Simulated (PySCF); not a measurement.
Gas-phase reaction: Ga2F6 + 2 GaCl2 → 4 GaCl + 3 F2

Computed with PySCF and rigid-rotor harmonic-oscillator thermochemistry at 1 bar. † marks an energy on the PBE0/def2-TZVP geometry and frequencies; other levels use their own. MP2 freezes the core. 6-31G* has spherical d functions here. Open shells (unrestricted): GaCl2 (multiplicity 2); the rest are closed-shell singlets. Ga: all electrons, no relativistic terms. Ga2F6, GaCl2: computed as isolated molecules; such fragments, hydroxides, amides, oligomers or adducts are transient or little studied in the gas. MP2 isn't extrapolated to the basis-set limit.

| level | ΔH°(298 K), kJ |
|---|---|
| BLYP/def2-TZVP† | 1734 |
| HF/6-31G* | 2144 |
| M06-2X/def2-TZVP† | … |
| MP2/def2-TZVPP† | 2179 |
| PBE/def2-TZVP† | 1825 |
| PBE0/def2-QZVP† | 1974 |
| PBE0/def2-SVP† | … |
| r2SCAN/def2-TZVP† | … |
| LDA/def2-TZVP† | 1999 |
| ωB97M-V/def2-TZVP† | 1956 |
| ωB97X-V/def2-TZVP† | … |

### Question
What belongs in the gaps?

### Answer

- M06-2X/def2-TZVP†, ΔH°(298 K), kJ: 2131
- PBE0/def2-SVP†, ΔH°(298 K), kJ: 1993
- r2SCAN/def2-TZVP†, ΔH°(298 K), kJ: 2037
- ωB97X-V/def2-TZVP†, ΔH°(298 K), kJ: 2003
